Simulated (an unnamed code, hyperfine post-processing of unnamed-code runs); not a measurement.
# Li2CrO2: working out a paramagnetic 7Li shift

A spin-polarised calculation (DFT, PBEsol+U, plane-wave PAW, default files (PAW set soft_2), collinear spin, scalar-relativistic; the unnamed code) with all Cr moments parallel (S = 2 each) puts a spin density ρ↑ − ρ↓ of -0.005409 e/Å³, counted along the moments, at one Li nucleus (7 Cr through links of 86° (2), 104° (4) and 179° (2)). Take g = 2, spin-only moments and Θ = 0 K (a pure Curie law); γ/2π of 7Li is 16.5483 MHz/T.

**Task.** Find the contact field, the hyperfine constant and the contact shift at 298 K and 380 K, supposing that the crystal is a paramagnet with these local moments at both.

1. A spin density ρ_s carries a moment density μB ρ_s, and the contact field is B_c = (2μ₀/3) μB ρ_s. For 1 e/Å³ that is 7.769 T, so B_c = -0.04202 T.

2. With H = A S·I summed over the ions, A = γB_c/(2πS) = 16.5483 × −0.04202 / 2 = -0.348 MHz.

3. In a field B0 the paramagnet reaches only a fraction of saturation, M/M_sat = g μB (S + 1) B0 / [3 k_B (T − Θ)]. At 298 K this is 4.5081e-03 per tesla, or 2.12 % at 4.7 T.

4. The shift is that fraction of B_c over B0, so B0 drops out: δ = -0.04202 × 4.5081e-03 × 10⁶ = -189 ppm at 298 K.

5. At 380 K it scales by (298 − Θ)/(380 − Θ) = 0.784, to -149 ppm.

6. The sign says that the spin at the nucleus is opposite to the Cr moments, as where spin polarisation outweighs delocalisation. Over this level and the 2 others of the session's ladder with the same moment and an open gap (any hybrids aside), the field runs from -0.112 to -0.0383 T. Spin flips in this cell gave a rough Θ of -493 K, not relied on, which would scale the first shift by 0.38. Orbital and pseudocontact parts are not included.

Wall times in the study that this comes from, which may hold more runs than are used here (unnamed code, Li2CrO2, 10 atoms), all on 4 threads of Arm Neoverse V2, shared host:

| run | level | charge | k-mesh | cutoff | runs | wall time |
| --- | --- | --- | --- | --- | --- | --- |
| relaxation of atoms and fields at the nuclei | PBEsol+U, spin-polarised | 0 | 5×5×4 | 420 eV | 1 | 12 s |
| SCF and fields at the nuclei | PBEsol+U, spin-polarised | 0 | 6×6×5 | 420 eV | 2 | 9.5 to 13 s each |
| SCF and fields at the nuclei | LDA+U, spin-polarised | 0 | 6×6×5 | 420 eV | 1 | 10 s |
| SCF and fields at the nuclei | r2SCAN+U, spin-polarised | 0 | 6×6×5 | 500 eV | 1 | 28 s |
| SCF and fields at the nuclei (altered settings) | PBEsol+U, spin-polarised | 0 | 6×6×5 | 420 eV | 1 | 13 s |
| SCF and fields at the nuclei (altered settings) | PBEsol+U, spin-polarised | +1 | 6×6×5 | 349.7 eV | 1 | 9.4 s |

[Hosts, paths, dates, database ids (printed as entryN), source tags and the programs' standing remarks are cut or masked in the printed files.]
